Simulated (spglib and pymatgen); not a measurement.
```cif
data_Dy4Nb4O16
_chemical_formula_sum 'Dy4 Nb4 O16'
_space_group_name_H-M_alt 'C2/c'
_space_group_IT_number 15
_space_group_name_Hall '-C 2yc'
_cell_length_a 7.09590
_cell_length_b 10.99710
_cell_length_c 5.11170
_cell_angle_alpha 90.000
_cell_angle_beta 131.803
_cell_angle_gamma 90.000
loop_
_atom_site_label
_atom_site_type_symbol
_atom_site_symmetry_multiplicity
_atom_site_Wyckoff_symbol
_atom_site_fract_x
_atom_site_fract_y
_atom_site_fract_z
_atom_site_occupancy
Dy1 Dy 4 e 0.00000 0.12854 0.75000 1
Nb1 Nb 4 e 0.00000 0.39216 0.25000 1
O1 O 8 f 0.25163 0.03182 0.29302 1
O2 O 8 f 0.16251 0.28835 0.16231 1
```

Problem. Which lines does a powder of this crystal give with Ag Kα radiation (λ = 0.560885 Å)?

Solution. Simulated powder pattern, Ag Kα, λ = 0.560885 Å (kinematic, ideal powder, no thermal factors, no anomalous dispersion; the 30 strongest lines at most, above 1 %, up to 2θ = 30°):

```
2θ (°)  I/Imax (%)                hkl
------  ----------  -----------------
6.95            11           (-1 1 1)
10.27          100              (021)
10.68          6.3              (130)
10.80           88           (-2 2 1)
11.71           23              (040)
12.17           22              (200)
12.63           17           (-2 0 2)
15.96          7.2     (-1 5 1)+(131)
16.92           32              (240)
16.93           18              (002)
17.26           32           (-2 4 2)
18.20           15           (-4 0 2)
19.55           16              (061)
19.84           34     (221)+(-2 6 1)
20.41           18  (-2 2 3)+(-3 5 1)
20.63           12              (042)
20.67           14           (-4 2 1)
21.22           15           (-4 2 3)
21.70           10           (-4 4 2)
25.42          5.4           (-4 0 4)
25.97          5.4              (261)
26.19          7.0              (023)
26.41          7.9  (-2 6 3)+(-1 5 3)
26.59          5.6              (280)
26.62          7.3           (-4 6 1)
26.80          9.0     (-2 8 2)+(202)
27.05          5.6           (-4 6 3)
27.22          6.7     (440)+(-3 3 4)
28.09          6.3  (-6 2 3)+(-2 2 4)
29.93          5.2  (-2 4 4)+(-6 4 3)
```

The structure is the DFT-relaxed one (GGA, GGA+U or r2SCAN) of Materials Project entry mp-556639. (spglib and pymatgen; tolerance 0.01 Å.)
